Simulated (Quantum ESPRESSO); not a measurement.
```
CELL_PARAMETERS angstrom
      0.00000     4.91838     4.91838
      4.91838     0.00000     4.91838
      4.91838     4.91838     0.00000
ATOMIC_POSITIONS crystal
  Cs 0.75000 0.75000 0.75000
  Cs 0.25000 0.25000 0.25000
  Tl 0.50000 0.50000 0.50000
  Sb 0.00000 0.00000 0.00000
  F  0.77529 0.22471 0.22471
  F  0.22471 0.77529 0.77529
  F  0.22471 0.77529 0.22471
  F  0.77529 0.22471 0.77529
  F  0.22471 0.22471 0.77529
  F  0.77529 0.77529 0.22471
```
Geometry: a computed entry of the Materials Project; it was not checked against measured cells. It is Cs2TlSbF6 in Fm-3m; whether this form has been observed was not checked. Stability against distortions was not tested.

A lattice sum over point charges, one formal value an element (Cs +1, Tl +1, Sb +3, F -1), with no Sternheimer factor, costs far less than a self-consistent run. Taken along the main axis of each site's self-consistent tensor, it gives:

```json
[
 {"site": "F (atoms 5, 6, 7, 8, 9, 10)", "V along that axis, point charges (a.u.)": "0.070"}
]
```

Task: How do the values of a PBE PAW density (pw.x of a modified build of Quantum ESPRESSO, JTH datasets) with the all-electron reconstruction of Petrilli and co-workers compare?

Result: 
| site | Vzz, PAW (a.u.) | PAW over point charges |
|---|---|---|
| F | 0.622 | 8.9 |
  Cores are frozen. Against all-electron runs on small test molecules, this scheme's |Vzz| missed by −6 to +4 % (−29 % in KF) on F.
